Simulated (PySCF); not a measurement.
Gas-phase reaction: 4 SiH2(NH2)2 ⇌ 4 H3SiNH2 + 2 NH2 + N2

Method: PySCF energies plus ideal-gas RRHO corrections (1 bar). † marks an energy on the PBE0/def2-TZVP geometry and frequencies; other levels use their own. 6-31G* has spherical d functions here. Open shells (unrestricted): NH2 (multiplicity 2); the rest are closed-shell singlets. B3LYP is the form with VWN-RPA correlation. SiH2(NH2)2, H3SiNH2: computed as isolated molecules; such fragments, hydroxides, amides, oligomers or adducts are transient or little studied in the gas.

```csv
level,"ΔH°(298 K), kJ"
B3LYP/6-31G*,669
BLYP/def2-TZVP†,(withheld)
PBE/def2-SVP,(withheld)
PBE/def2-TZVP†,767
PBE0/def2-SVP†,753
```

Task: What belongs in the gaps?

Result: 
- BLYP/def2-TZVP†, ΔH°(298 K), kJ: 684
- PBE/def2-SVP, ΔH°(298 K), kJ: 742
